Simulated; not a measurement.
**Cs3SeBr (built on the sites of a database entry of K3BrO): phonons and vibrational spectra**

Task: relax Cs3SeBr (built on the sites of a database entry of K3BrO), then find its harmonic phonons.

Program: an electronic-structure code. Level of theory: DFT PBE, scalar-relativistic, plane waves, norm-conserving pseudopotentials. Results are calculated unless marked as measured.

The structure was built from a prototype and need not be the compound's stable phase.

## Step 1: Starting point

The structure is cubic, space group Pm-3m (No. 221). Conventional cell: a = 6.012 Å, b = 6.012 Å, c = 6.012 Å, α = 90.00°, β = 90.00°, γ = 90.00°. Cs has 2 Se at 3.01 Å and 8 Cs at 4.25 Å and 4 Br at 4.25 Å nearest. Nearest to Br lie 12 Cs at 4.25 Å. Nearest to Se lie 6 Cs at 3.01 Å. Farther neighbours and most contacts between anions are not listed.

Structure file:

```cif
data_structure
_symmetry_space_group_name_H-M 'Pm-3m'
_symmetry_Int_Tables_number 221
_cell_length_a 6.0117
_cell_length_b 6.0117
_cell_length_c 6.0117
_cell_angle_alpha 90.000
_cell_angle_beta 90.000
_cell_angle_gamma 90.000
_cell_volume 217.26
loop_
_atom_site_label
_atom_site_type_symbol
_atom_site_symmetry_multiplicity
_atom_site_Wyckoff_symbol
_atom_site_fract_x
_atom_site_fract_y
_atom_site_fract_z
_atom_site_occupancy
Cs1 Cs 3 d 0.00000 0.00000 0.50000 1
Br1 Br 1 b 0.50000 0.50000 0.50000 1
Se1 Se 1 a 0.00000 0.00000 0.00000 1
```

## Step 2: Relaxation, k-mesh 6×6×6

The cell and atoms are relaxed, since residual forces and stress would shift the frequencies.

Input file input.yaml:

```yaml
crystal:
  lattice:
    - [6.01169, 0.0, 0.0]
    - [0.0, 6.01169, 0.0]
    - [0.0, 0.0, 6.01169]
  atoms:
    - { symbol: Cs, position: [0.0, 0.0, 0.5] }
    - { symbol: Cs, position: [0.0, 0.5, 0.0] }
    - { symbol: Cs, position: [0.5, 0.0, 0.0] }
    - { symbol: Br, position: [0.5, 0.5, 0.5] }
    - { symbol: Se, position: [0.0, 0.0, 0.0] }
kpoints:
  mp_grid: { grid: [6, 6, 6] }
hamiltonian:
  xc: pbe
  pseudopotentials: { kind: nc }
scf:
  occupations: { method: gaussian, width: 0.02 }
output:
  forces: true
  stress: true
  eigenvalues: true
  write_density: true
  write_potential: true
  elf: true
  volumetric_format: npy
relax:
  adjacent_minimum: "off"
  f_tol: 0.005
  max_steps: 80
  cell: { stress_tol: 0.05 }
```

Started as:

```bash
> dft run input.yaml --threads 8 --pin off --max-ram 14336MiB --backend cpu --events-out ev --progress --plain --runs-dir out
```

Numbers of over 12 decimals in the logs are rounded to 6 here.

The log of the run:

```text
Engine: dft, aarch64-unknown-linux-gnu
Pseudopotentials: kind: nc
Pseudopotential: Cs, nc, valence charge 9, recommended cutoff 680.284656 eV (normal), Cs.nc.paw
Pseudopotential: Br, nc, valence charge 7, recommended cutoff 625.861884 eV (normal), Br.nc.paw
Pseudopotential: Se, nc, valence charge 16, recommended cutoff 1170.089609 eV (normal), Se.nc.paw
Functional definition: PBE
  parameter kappa = 0.804
  parameter beta = 0.066725
  exchange = pbe_x(kappa = kappa, mu = beta*pi^2/3)
  correlation = pbe_c(beta = beta)
Crystal: 5 atoms, lattice volume = 217.265 Å³
Basis set: ecut = 1170.089609 eV, 19837 PW (Γ), exchange–correlation on 144×144×144 points (8 copies of the dense FFT grid, shifted against one another)
Bands: 30, of which v1, the nominal top of the filled ones, is band 25 counted from 1 (24 counted from 0)
Symmetry: 48 space group operations
Space group: Pm-3m (ITA 221), of the structure as read, at distance tolerance 6.0e-5 Å
k-points: 20 of 216
Non-local potential: Cs, projectors of the file, l = 0: 2, l = 1: 2, l = 2: 2, l = 3: 2
Non-local potential: Br, projectors of the file, l = 0: 2, l = 1: 2, l = 2: 2
Non-local potential: Se, projectors of the file, l = 0: 2, l = 1: 2, l = 2: 2
Initial density: superposition of atomic densities (chi_scale 0.1, normalization cell, long waves kept (reshape's long-wave potential 0.00 eV rms))
Initial wavefunctions: pseudopotential atomic-orbital guess
Functional: x = pbe(κ = 0.804, μ = 0.219515), c = pbe(β = 0.066725)
SCF iter   1: F=—  HF=-5745.860045 eV  |F-HF|=—  |Δ(HF+E_count)|=         —  Δρ=4.12e-2  dr2=7.08e0  ethr=3.10e-3  ⟨swp⟩=11.5  Hψ=3797  notcnv=0
preconditioner: auto → Resta (q_TF=auto, 2.136 Å⁻¹)  ε∞=3.2  [insulator: Δε(μ)=1.232 eV  Ē_g=9.834 eV  σ=0.020 eV  W_gap=1.00  n_scr=32 (ndim 8)  ℏωp=14.7 eV  f_vac=0.000  D(μ)=0.00/eV (n_scr^D=0)  ε∞_Penn≈3.2]
SCF iter   2: F=—  HF=-5743.669656 eV  |F-HF|=—  |Δ(HF+E_count)|=    2.19e0  Δρ=1.47e-2  dr2=1.02e0  ethr=3.10e-3  ⟨swp⟩=3.5  Hψ=1439  notcnv=0  defer=20
SCF iter   3: F=—  HF=-5743.316068 eV  |F-HF|=—  |Δ(HF+E_count)|=   3.54e-1  Δρ=5.22e-3  dr2=2.16e-1  ethr=2.05e-3  ⟨swp⟩=4.1  Hψ=1406  notcnv=0  defer=20
SCF iter   4: F=—  HF=-5743.269780 eV  |F-HF|=—  |Δ(HF+E_count)|=   4.63e-2  Δρ=1.96e-3  dr2=1.40e-2  ethr=4.32e-4  ⟨swp⟩=3.7  Hψ=1186  notcnv=0  defer=20
SCF iter   5: F=—  HF=-5743.274742 eV  |F-HF|=—  |Δ(HF+E_count)|=   4.96e-3  Δρ=6.50e-4  dr2=1.29e-3  ethr=2.79e-5  ⟨swp⟩=3.5  Hψ=1184  notcnv=0  defer=20
SCF iter   6: F=—  HF=-5743.276712 eV  |F-HF|=—  |Δ(HF+E_count)|=   1.97e-3  Δρ=1.34e-4  dr2=6.90e-5  ethr=2.57e-6  ⟨swp⟩=3.1  Hψ=1050  notcnv=0  defer=20
SCF iter   7: F=—  HF=-5743.277020 eV  |F-HF|=—  |Δ(HF+E_count)|=   3.07e-4  Δρ=2.76e-5  dr2=3.03e-6  ethr=1.38e-7  ⟨swp⟩=2.0  Hψ=991  notcnv=0  defer=20
SCF iter   8: F=—  HF=-5743.277028 eV  |F-HF|=—  |Δ(HF+E_count)|=   8.57e-6  Δρ=7.30e-6  dr2=1.43e-7  ethr=6.06e-9  ⟨swp⟩=2.0  Hψ=904  notcnv=0  defer=20
SCF iter   9: F=-5743.277029 eV  HF=-5743.277029 eV  |F-HF|=1.43e-9  |Δ(HF+E_count)|=   4.26e-7  Δρ=1.51e-6  dr2=4.62e-9  ethr=2.00e-10  ⟨swp⟩=22.3  Hψ=6400  notcnv=0
SCF 1 converged in 9 iterations: F = -5743.277029 eV  dr2 = 4.62e-9
relax step   1: F+E_penalty+E_count = -5743.27702868 eV  Δ(F+E_penalty+E_count) = +0.000e0 eV  max|allowed force component| = 2.318e-29 eV/Å  Δτ_max = 0.0000 Å  P = +7.888 GPa  Ω = 217.265 Å³  (9 SCF iters, dr2 threshold 1.00e-7 eV, accepted)
Crystal: 5 atoms, lattice volume = 250.614 Å³
Basis set: ecut = 1170.089609 eV, 22887 PW (Γ), exchange–correlation on 144×144×144 points (8 copies of the dense FFT grid, shifted against one another)
Initial density: handed on by an earlier stage of this run
Initial wavefunctions: those handed on with the density
iter 1 solved again at ethr=2.56e-4 eV; its pass at ethr=3.10e-3 eV (dr2=1.28e-1 eV) is discarded
SCF iter   1: F=—  HF=-5744.494572 eV  |F-HF|=—  |Δ(HF+E_count)|=         —  Δρ=3.92e-3  dr2=1.27e-1  ethr=2.56e-4  ⟨swp⟩=1.8  Hψ=4246  notcnv=0
preconditioner: auto → Resta (q_TF=auto, 2.086 Å⁻¹)  ε∞=3.0  [insulator: Δε(μ)=0.560 eV  Ē_g=9.355 eV  σ=0.020 eV  W_gap=1.00  n_scr=32 (ndim 8)  ℏωp=13.3 eV  f_vac=0.171  D(μ)=0.00/eV (n_scr^D=0)  ε∞_Penn≈3.0]
SCF iter   2: F=—  HF=-5744.454154 eV  |F-HF|=—  |Δ(HF+E_count)|=   4.04e-2  Δρ=1.95e-3  dr2=3.37e-2  ethr=2.54e-4  ⟨swp⟩=3.2  Hψ=911  notcnv=0
SCF iter   3: F=—  HF=-5744.438927 eV  |F-HF|=—  |Δ(HF+E_count)|=   1.52e-2  Δρ=5.85e-4  dr2=3.85e-3  ethr=6.74e-5  ⟨swp⟩=3.7  Hψ=1046  notcnv=0  defer=20
SCF iter   4: F=—  HF=-5744.438279 eV  |F-HF|=—  |Δ(HF+E_count)|=   6.48e-4  Δρ=2.84e-4  dr2=3.75e-4  ethr=7.70e-6  ⟨swp⟩=2.6  Hψ=1016  notcnv=0  defer=20
SCF iter   5: F=—  HF=-5744.438556 eV  |F-HF|=—  |Δ(HF+E_count)|=   2.76e-4  Δρ=8.90e-5  dr2=3.03e-5  ethr=7.49e-7  ⟨swp⟩=2.0  Hψ=956  notcnv=0  defer=20
SCF iter   6: F=—  HF=-5744.438595 eV  |F-HF|=—  |Δ(HF+E_count)|=   3.96e-5  Δρ=1.92e-5  dr2=8.84e-7  ethr=6.07e-8  ⟨swp⟩=2.0  Hψ=966  notcnv=0  defer=20
SCF iter   7: F=-5744.438597 eV  HF=-5744.438597 eV  |F-HF|=2.09e-7  |Δ(HF+E_count)|=   1.74e-6  Δρ=4.27e-6  dr2=8.96e-8  ethr=1.00e-9  ⟨swp⟩=19.9  Hψ=5837  notcnv=0
SCF 2 converged in 7 iterations: F = -5744.438597 eV  dr2 = 8.96e-8
relax step   2: F+E_penalty+E_count = -5744.43859723 eV  Δ(F+E_penalty+E_count) = -1.162e0 eV  max|allowed force component| = 2.261e-30 eV/Å  Δτ_max = 0.0000 Å  P = +3.676 GPa  Ω = 250.614 Å³  energy of the carried Pulay correction = -2.543e-4 eV  (7 SCF iters, dr2 threshold 5.00e-7 eV, accepted)
Crystal: 5 atoms, lattice volume = 287.212 Å³
Basis set: ecut = 1170.089609 eV, 26001 PW (Γ), exchange–correlation on 144×144×144 points (8 copies of the dense FFT grid, shifted against one another)
iter 1 solved again at ethr=2.25e-4 eV; its pass at ethr=3.10e-3 eV (dr2=1.13e-1 eV) is discarded
SCF iter   1: F=—  HF=-5744.983577 eV  |F-HF|=—  |Δ(HF+E_count)|=         —  Δρ=3.81e-3  dr2=1.12e-1  ethr=2.25e-4  ⟨swp⟩=1.9  Hψ=4188  notcnv=0
preconditioner: auto → Resta (q_TF=auto, 2.039 Å⁻¹)  ε∞=2.8  [insulator: Δε(μ)=0.829 eV  Ē_g=9.285 eV  σ=0.020 eV  W_gap=1.00  n_scr=32 (ndim 8)  ℏωp=12.4 eV  f_vac=0.226  D(μ)=0.00/eV (n_scr^D=0)  ε∞_Penn≈2.8]
SCF iter   2: F=—  HF=-5744.947584 eV  |F-HF|=—  |Δ(HF+E_count)|=   3.60e-2  Δρ=1.79e-3  dr2=2.81e-2  ethr=2.23e-4  ⟨swp⟩=3.3  Hψ=918  notcnv=0
SCF iter   3: F=—  HF=-5744.934087 eV  |F-HF|=—  |Δ(HF+E_count)|=   1.35e-2  Δρ=5.20e-4  dr2=3.58e-3  ethr=5.63e-5  ⟨swp⟩=3.6  Hψ=1010  notcnv=0  defer=20
SCF iter   4: F=—  HF=-5744.933233 eV  |F-HF|=—  |Δ(HF+E_count)|=   8.54e-4  Δρ=1.92e-4  dr2=1.75e-4  ethr=7.16e-6  ⟨swp⟩=3.0  Hψ=1006  notcnv=0  defer=20
SCF iter   5: F=—  HF=-5744.933532 eV  |F-HF|=—  |Δ(HF+E_count)|=   2.99e-4  Δρ=6.20e-5  dr2=2.14e-5  ethr=3.50e-7  ⟨swp⟩=2.0  Hψ=992  notcnv=0  defer=20
SCF iter   6: F=—  HF=-5744.933530 eV  |F-HF|=—  |Δ(HF+E_count)|=   2.42e-6  Δρ=1.51e-5  dr2=6.09e-7  ethr=4.27e-8  ⟨swp⟩=2.0  Hψ=904  notcnv=0  defer=20
SCF iter   7: F=-5744.933532 eV  HF=-5744.933531 eV  |F-HF|=1.90e-7  |Δ(HF+E_count)|=   1.83e-6  Δρ=3.26e-6  dr2=5.12e-8  ethr=1.00e-9  ⟨swp⟩=20.4  Hψ=5739  notcnv=0
SCF 3 converged in 7 iterations: F = -5744.933532 eV  dr2 = 5.12e-8
relax step   3: F+E_penalty+E_count = -5744.93353167 eV  Δ(F+E_penalty+E_count) = -4.949e-1 eV  max|allowed force component| = 2.509e-29 eV/Å  Δτ_max = 0.0000 Å  P = +0.819 GPa  Ω = 287.212 Å³  energy of the carried Pulay correction = -4.950e-4 eV  (7 SCF iters, dr2 threshold 5.00e-7 eV, accepted)
[...]
relax step   4: F+E_penalty+E_count = -5744.96402493 eV  Δ(F+E_penalty+E_count) = -3.049e-2 eV  max|allowed force component| = 8.270e-30 eV/Å  Δτ_max = 0.0000 Å  P = -0.038 GPa  Ω = 299.743 Å³  energy of the carried Pulay correction = -5.697e-4 eV  (6 SCF iters, dr2 threshold 5.00e-7 eV, accepted)
[...]
relax step   5: F+E_penalty+E_count = -5745.06508042 eV  Δ(F+E_penalty+E_count) = -1.011e-1 eV  max|allowed force component| = 4.618e-30 eV/Å  Δτ_max = 0.0000 Å  P = +0.768 GPa  Ω = 299.743 Å³  stress off target by 7.68e-1 GPa  SCF on the basis re-selected at this cell (its energy is not comparable with the rows above)  (7 SCF iters)
[...]
relax step   6: F+E_penalty+E_count = -5745.10640064 eV  Δ(F+E_penalty+E_count) = -4.132e-2 eV  max|allowed force component| = 1.998e-30 eV/Å  Δτ_max = 0.0000 Å  P = +0.366 GPa  Ω = 311.597 Å³  energy of the carried Pulay correction = -1.118e-4 eV  (6 SCF iters, dr2 threshold 5.00e-7 eV, accepted)
[...]
relax step   7: F+E_penalty+E_count = -5745.12060819 eV  Δ(F+E_penalty+E_count) = -1.421e-2 eV  max|allowed force component| = 3.295e-29 eV/Å  Δτ_max = 0.0000 Å  P = +0.040 GPa  Ω = 323.236 Å³  energy of the carried Pulay correction = -2.758e-4 eV  (6 SCF iters, dr2 threshold 3.35e-7 eV, accepted)
Basis set: ecut = 1170.089609 eV, 29423 PW (Γ), exchange–correlation on 160×160×160 points (8 copies of the dense FFT grid, shifted against one another)
iter 1 solved again at ethr=9.25e-7 eV; its pass at ethr=3.10e-3 eV (dr2=4.63e-4 eV) is discarded
SCF iter   1: F=—  HF=-5745.121120 eV  |F-HF|=—  |Δ(HF+E_count)|=         —  Δρ=5.44e-5  dr2=6.38e-7  ethr=9.25e-7  ⟨swp⟩=4.9  Hψ=5498  notcnv=0
eigensolver tolerance schedule: the retry pair's looser diagonalisation over-reported the residual by 724.45 of it (diagonalisation noise at 0.28 of the residual, at the tolerance the schedule requests for it); recorded, not acted on — ethr = c·dr2/N_el stays at c = 1.0e-1
preconditioner: auto → Resta (q_TF=auto, 1.999 Å⁻¹)  ε∞=2.5  [insulator: Δε(μ)=1.144 eV  Ē_g=9.689 eV  σ=0.020 eV  W_gap=1.00  n_scr=32 (ndim 8)  ℏωp=12.0 eV  f_vac=0.257  D(μ)=0.00/eV (n_scr^D=0)  ε∞_Penn≈2.5]
SCF iter   2: F=—  HF=-5745.121082 eV  |F-HF|=—  |Δ(HF+E_count)|=   3.76e-5  Δρ=2.70e-5  dr2=1.41e-7  ethr=1.28e-9  ⟨swp⟩=2.8  Hψ=1309  notcnv=0
SCF iter   3: F=—  HF=-5745.121082 eV  |F-HF|=—  |Δ(HF+E_count)|=   1.55e-7  Δρ=2.87e-6  dr2=3.85e-9  ethr=2.81e-10  ⟨swp⟩=2.0  Hψ=1100  notcnv=0
SCF iter   4: F=—  HF=-5745.121082 eV  |F-HF|=—  |Δ(HF+E_count)|=   5.02e-9  Δρ=3.19e-7  dr2=3.69e-10  ethr=7.70e-12  ⟨swp⟩=2.2  Hψ=926  notcnv=0
SCF iter   5: F=—  HF=-5745.121082 eV  |F-HF|=—  |Δ(HF+E_count)|=  9.56e-10  Δρ=9.12e-8  dr2=5.73e-11  ethr=1.00e-12  ⟨swp⟩=11.5  Hψ=4231  notcnv=0
SCF iter   6: F=-5745.121082 eV  HF=-5745.121082 eV  |F-HF|=1.00e-11  |Δ(HF+E_count)|=  2.26e-10  Δρ=4.12e-8  dr2=5.37e-12  ethr=1.00e-12  ⟨swp⟩=8.2  Hψ=3119  notcnv=0
SCF 8 converged in 6 iterations: F = -5745.121082 eV  dr2 = 5.37e-12
relax step   8: F+E_penalty+E_count = -5745.12108221 eV  Δ(F+E_penalty+E_count) = -4.740e-4 eV  max|allowed force component| = 2.188e-29 eV/Å  Δτ_max = 0.0000 Å  P = +0.045 GPa  Ω = 323.236 Å³  stress off target by 4.55e-2 GPa  SCF on the basis re-selected at this cell (its energy is not comparable with the rows above)  (6 SCF iters)
basis re-selected at this cell: Δ(F+E_penalty+E_count) = -4.740e-4 eV, ΔP = +0.006 GPa vs the last step (what re-selecting the basis moved, of the pressure what is left beyond the Pulay correction that the steps carried, after the strain that the cell walked since its last selection, with what the two solves' SCF thresholds leave and, on support functions, any second-order correction that the steps lacked; it is no measure of the basis error at this ecutwfc). The dense FFT grid was sized anew with the basis: this SCF ran on 80×80×80 points, the steps before it on 75×75×75, so part of this shift can come from that change (see relax.cell in the input reference). [rest of the remark cut]
SCF converged after 6 iterations
Free energy (F): -5745.121082 eV
Harris-Foulkes:  -5745.121082 eV  (|F-HF|=1.00e-11)
Internal energy: -5745.121082 eV  (E = F + TS)
E sigma→0 (E₀):  -5745.121082 eV
Fermi energy:    3.010287 eV
--- Per-component energies (eV) ---
  E_band       = -685.239846
  E_kinetic    = 2671.983255
  E_local      = -5710.896017  (includes V_loc(G=0)·N_el)
  E_nonlocal   = -902.682655
  E_hartree    = 2100.955153
  E_xc         = -1469.888833
  E_vxc        = -945.554668  (∫ρ·V_xc dr)
  E_ewald      = -2434.591985
  E_smearing   = -0.000000  (= −TS)
  E_closure    = 0.000000  (closes the sum)
  Σ components = -5745.121082   (vs F -5745.121082, Δ=0.00e0)
--- Forces (eV/Å), atoms counted from 1 ---
  atom   1  Cs     0.00000000     0.00000000     0.00000000
  atom   2  Cs     0.00000000     0.00000000    -0.00000000
  atom   3  Cs     0.00000000    -0.00000000    -0.00000000
  atom   4  Br     0.00000000    -0.00000000    -0.00000000
  atom   5  Se    -0.00000000     0.00000000     0.00000000
  max |Σ_I F_I| component: 2.73e-29 eV/Å
--- Stress (GPa, compression-positive) ---
        0.045457      -0.000000       0.000000
       -0.000000       0.045457      -0.000000
        0.000000      -0.000000       0.045457
  P = ⅓ Tr σ = 0.0455 GPa (0.455 kbar)
--- Band table (eV; the first three rows and the last of 20) ---
  k-point 0: bands = [... 21 lower, 0.5097, 2.4383, 2.4383, 2.4383, 3.5819, 5.0906, 5.0906, 5.4646, ... 1 higher]
  k-point 1: bands = [... 21 lower, 0.5054, 2.1763, 2.4139, 2.4139, 3.7729, 5.1486, 5.2260, 5.5139, ... 1 higher]
  k-point 2: bands = [... 21 lower, 0.4968, 1.7369, 2.3680, 2.3680, 4.2272, 5.1540, 5.5910, 5.6337, ... 1 higher]
  k-point 19: bands = [... 21 lower, 0.4807, 1.3697, 1.3697, 1.3697, 5.2234, 5.7457, 5.7457, 5.7457, ... 1 higher]
--- Relaxed structure (6 steps of the walk, 6 accepted, 2 SCFs on fresh bases) ---
  F+E_penalty+E_count = -5745.12108221 eV   max|allowed force component| = 2.188e-29 eV/Å   (the final SCF, on the basis selected at the relaxed cell)
  cell:  # Å, volume = 323.2359 Å³
    - [6.862882, 0, 0]
    - [0, 6.862882, 0]
    - [0.0, 0, 6.862882]
  atoms:
    - { symbol: Cs, position: [0, 0, 0.500000] }
    - { symbol: Cs, position: [0, 0.500000, 0] }
    - { symbol: Cs, position: [0.500000, 0, 0] }
    - { symbol: Br, position: [0.500000, 0.500000, 0.500000] }
    - { symbol: Se, position: [0, 0, 0] }
```

It took 48 s on 8 threads of Arm Neoverse V2, shared host; peak memory 2.8 GiB.

Relaxation path:

```csv
step,energy less that of the first step (eV),largest force component (eV/Å),pressure (GPa),volume (Å³)
1,0.0000,0.0000,7.89,217.26
2,-1.1616,0.0000,3.68,250.61
3,-1.6565,0.0000,0.82,287.21
4,-1.6870,0.0000,-0.04,299.74
5*,-1.7881,0.0000,0.77,299.74
6,-1.8294,0.0000,0.37,311.60
7,-1.8436,0.0000,0.04,323.24
8*,-1.8441,0.0000,0.05,323.24
```

Relaxation steps marked * repeat the geometry before them on a plane-wave basis chosen anew for their cell, so energy and pressure can jump there.

Forces are held to the 48 operations that the run works with; a distortion that breaks them can't arise in this run.

```csv
cell as run,before,after,change
a (Å),6.012,6.863,+14.2 %
b (Å),6.012,6.863,+14.2 %
c (Å),6.012,6.863,+14.2 %
volume (Å³/atom),43.45,64.65,+48.8 %
```

The relaxed structure:

```xyz
5
Lattice="6.8629 0.0000 0.0000 0.0000 6.8629 0.0000 0.0000 0.0000 6.8629" Properties=species:S:1:pos:R:3 pbc="T T T"
Cs    0.0000    0.0000    3.4314
Cs    0.0000    3.4314    0.0000
Cs    3.4314    0.0000    0.0000
Br    3.4314    3.4314    3.4314
Se    0.0000    0.0000    0.0000
```

Numbers from this step:

```
pressure           : 0.04546 GPa
gap on the k-mesh  : 1.144 eV
volume per atom    : 64.65 Å³
direct gap on mesh : 1.144 eV
```

ELF in the ac plane at fractional y = 0.000, with atoms of Cs and Se within 0.2 Å of it. It is the smooth field of the valence electrons, not physical close to the nuclei.

Values, 10 rows by 16 columns, each cell a mean:
```
0.30 0.40 0.71 0.49 0.14 0.62 0.86 0.56 0.42 0.77 0.81 0.28 0.25 0.71 0.52 0.35
0.64 0.69 0.65 0.38 0.08 0.27 0.70 0.83 0.85 0.79 0.49 0.10 0.20 0.56 0.69 0.66
0.23 0.19 0.13 0.08 0.03 0.02 0.13 0.29 0.32 0.21 0.06 0.02 0.05 0.11 0.17 0.22
0.81 0.78 0.61 0.31 0.06 0.00 0.00 0.01 0.01 0.00 0.00 0.02 0.17 0.48 0.72 0.81
0.19 0.67 0.88 0.71 0.27 0.02 0.00 0.00 0.00 0.00 0.00 0.10 0.52 0.83 0.84 0.35
0.43 0.77 0.86 0.65 0.21 0.01 0.00 0.00 0.00 0.00 0.00 0.08 0.46 0.80 0.86 0.56
0.67 0.60 0.42 0.17 0.03 0.00 0.01 0.03 0.03 0.02 0.00 0.01 0.08 0.30 0.53 0.66
0.29 0.27 0.23 0.15 0.04 0.06 0.28 0.48 0.52 0.39 0.13 0.03 0.09 0.20 0.25 0.29
0.56 0.68 0.73 0.43 0.10 0.39 0.80 0.86 0.85 0.85 0.63 0.14 0.22 0.64 0.74 0.60
0.24 0.35 0.66 0.49 0.15 0.66 0.84 0.37 0.20 0.67 0.84 0.31 0.26 0.71 0.42 0.33
```
Columns run along a (6.9 Å), rows up along c (6.9 Å). Atoms in or near the plane, at fractional coordinates: Cs at (0.00, 0.50), Cs at (0.50, 0.00), Se at (0.00, 0.00).

Electrostatic potential energy in the ac plane at fractional y = 0.000, with atoms of Cs and Se within 0.2 Å of it. With pseudopotentials it is smooth inside the atoms' cores, unlike the true potential.

Ten even steps from '_' (-108 eV) to '@' (6 eV), each cell a mean:
```
__--%%@@@@@@@@**::____==%%@@@@@@@@**..
++##@@@@@@@@@@%%**====##%%@@@@@@@@%%**
@@@@@@@@@@@@@@@@%%%%%%%%@@@@@@@@@@@@@@
@@@@@@@@@@@@@@@@@@@@@@@@@@@@@@@@@@@@@@
@@@@@@@@@@@@@@@@@@@@@@@@@@@@@@@@@@@@@@
@@@@@@@@@@@@@@@@@@@@@@@@@@@@@@@@@@@@@@
%%%%@@@@@@@@@@@@@@@@@@@@@@@@@@@@@@%%%%
--++%%@@@@@@@@@@@@@@@@@@@@@@@@@@%%##==
__::**%%@@@@@@@@@@@@@@@@@@@@@@@@%%==__
__..**%%@@@@@@@@@@@@@@@@@@@@@@@@%%==__
..==##@@@@@@@@@@@@@@@@@@@@@@@@@@%%**::
**##%%@@@@@@@@@@@@@@@@@@@@@@@@@@@@%%**
%%@@@@@@@@@@@@@@@@@@@@@@@@@@@@@@@@@@@@
@@@@@@@@@@@@@@@@@@@@@@@@@@@@@@@@@@@@@@
@@@@@@@@@@@@@@@@@@@@@@@@@@@@@@@@@@@@@@
@@@@@@@@@@@@@@@@@@%%%%@@@@@@@@@@@@@@@@
##%%@@@@@@@@@@%%##****%%@@@@@@@@@@@@%%
::++%%@@@@@@@@##==..::++%%@@@@@@@@##--
__::##@@@@@@%%**..____--%%@@@@@@@@++__
```
Columns run along a (6.9 Å; values clipped at the 3rd and 97th percentile), rows up along c (6.9 Å). Atoms in or near the plane, at fractional coordinates: Cs at (0.00, 0.50), Cs at (0.50, 0.00), Se at (0.00, 0.00).

(Continued in part 2 of 3.)

[Logs are printed without paths, hosts, clocks, repeated set-up lines and the standing remarks that a program may print on its own settings, such as how far it seeks lower states.]

[Hosts, paths, dates, database ids (printed as entryN), source tags and the programs' standing remarks are cut or masked in the printed files.]
